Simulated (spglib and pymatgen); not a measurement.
This cell was written in a non-standard basis with a shifted origin.

```xyz
34
Lattice="-4.5720 -7.9854 -13.0699 -7.2329 9.9415 3.2382 1.9455 -4.4580 -7.7309" Properties=species:S:1:pos:R:3 pbc="T T T"
Hf    -0.3428    -2.7535    -5.7945
Hf    -3.9593     2.2172    -4.1754
O     -4.5045    -1.0813    -8.6576
O     -9.1963     2.3926    -8.5297
O     -0.2110    -0.6977    -2.3195
O     -7.6853     7.1758    -0.5037
O     -5.0020    -5.4177   -10.9705
O     -1.1570    -0.8662    -5.7680
O     -4.3481    -3.8555    -9.1023
O     -5.1377     2.4888    -5.8181
O     -2.8741    -5.8337    -9.7153
O     -6.6698    -2.4583    -9.8407
O     -2.5847     1.1044    -5.1918
O     -0.1587    -2.6318    -7.8224
O     -2.8082     2.0664    -2.4791
O     -9.4061     0.3699   -10.0206
O     -6.4281    -3.9291   -14.3274
O     -7.3212    -2.2112   -12.2854
O     -3.0559    -3.8771   -11.2757
O     -0.2907    -7.9650   -13.6182
O     -4.9455    -5.8951   -14.9589
O     -7.4541     3.1979    -6.4719
O     -6.7124     5.3421    -2.4642
O     -5.2465     3.4263    -3.1234
O     -2.6374    -7.2993   -14.2062
O     -4.5084     4.9793    -1.2789
P     -7.7058    -2.8868   -10.9249
P     -5.7250     4.2919    -1.9717
P     -5.9340     3.2885    -6.8413
P     -3.8336    -4.7332   -10.2843
P     -6.3826    -5.4793   -14.4926
P     -8.9823     1.8266    -9.9671
Ta    -7.2845    -2.1157   -14.2547
Ta    -3.6680    -7.0864   -15.8738
```

Task: Find the space group, the conventional cell and the occupied Wyckoff positions.

Result: Trigonal, point group 3m, Pearson symbol hR34; the primitive cell holds 34 atoms. Sites, in one of the equivalent choices of origin:

Space group R3c, hexagonal axes (No. 161); a = 8.8436 Å, b = 8.8436 Å, c = 22.7200 Å, α = 90.00°, β = 90.00°, γ = 120.00°

| atom | site | symmetry | x | y | z |
|---|---|---|---|---|---|
| Hf | 6a | 3. | 0.0000 | 0.0000 | 0.1420 |
| Ta | 6a | 3. | 0.0000 | 0.0000 | 0.3569 |
| P | 18b | 1 | 0.3857 | 0.0480 | 0.0832 |
| O | 18b | 1 | 0.1735 | 0.1981 | 0.1957 |
| O | 18b | 1 | 0.1982 | 0.1635 | 0.3049 |
| O | 18b | 1 | 0.2038 | 0.0214 | 0.0934 |
| O | 18b | 1 | 0.0362 | 0.1985 | 0.4064 |

The structure is the DFT-relaxed one (GGA, GGA+U or r2SCAN) of Materials Project entry mp-2713724. (spglib and pymatgen; tolerance 0.01 Å.)
